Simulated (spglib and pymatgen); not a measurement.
# Dy$_{3}$S$_{3}$N structure problem

Input:

```xyz
28
Lattice="11.9201 0.0000 0.0000 0.0000 3.8112 0.0000 0.0000 0.0000 12.8777" Properties=species:S:1:pos:R:3 pbc="T T T"
Dy     2.5056     0.9528    11.0627
Dy     9.4145     2.8584     1.8150
Dy     3.4545     2.8584     4.6239
Dy     8.4657     0.9528     8.2538
Dy     5.1886     2.8584     1.7049
Dy     6.7315     0.9528    11.1728
Dy     0.7715     0.9528     8.1437
Dy    11.1487     2.8584     4.7340
Dy     5.3834     2.8584     8.2747
Dy     6.5368     0.9528     4.6030
Dy     0.5767     0.9528     1.8358
Dy    11.3434     2.8584    11.0418
S      1.5801     2.8584    12.7488
S     10.3400     0.9528     0.1289
S      4.3799     0.9528     6.3099
S      7.5402     2.8584     6.5677
S      1.1217     0.9528     5.1779
S     10.7984     2.8584     7.6998
S      4.8384     2.8584    11.6167
S      7.0817     0.9528     1.2610
S      2.6687     2.8584     8.9074
S      9.2515     0.9528     3.9703
S      3.2914     0.9528     2.4685
S      8.6287     2.8584    10.4092
N      0.3985     0.9528    10.2769
N     11.5216     2.8584     2.6008
N      5.5616     2.8584     3.8381
N      6.3586     0.9528     9.0396
```

Q: Reduce this cell to its standard setting and name the space group.

A: Orthorhombic, point group mmm, Pearson symbol oP28; the primitive cell holds 28 atoms. Sites, in one of the equivalent choices of origin:

Space group Pnma (No. 62); a = 11.920 Å, b = 3.811 Å, c = 12.878 Å, α = 90.00°, β = 90.00°, γ = 90.00°

```json
[
 {"atom": "Dy", "site": "4c", "symmetry": ".m.", "x": "0.2102", "y": "0.2500", "z": "0.8591"},
 {"atom": "Dy", "site": "4c", "symmetry": ".m.", "x": "0.0647", "y": "0.2500", "z": "0.6324"},
 {"atom": "Dy", "site": "4c", "symmetry": ".m.", "x": "0.0484", "y": "0.2500", "z": "0.1426"},
 {"atom": "S", "site": "4c", "symmetry": ".m.", "x": "0.3674", "y": "0.2500", "z": "0.4900"},
 {"atom": "S", "site": "4c", "symmetry": ".m.", "x": "0.0941", "y": "0.2500", "z": "0.4021"},
 {"atom": "S", "site": "4c", "symmetry": ".m.", "x": "0.2761", "y": "0.2500", "z": "0.1917"},
 {"atom": "N", "site": "4c", "symmetry": ".m.", "x": "0.0334", "y": "0.2500", "z": "0.7980"}
]
```

Structure: Materials Project mp-556247, relaxed with DFT. By spglib and pymatgen, symprec 0.01 Å.
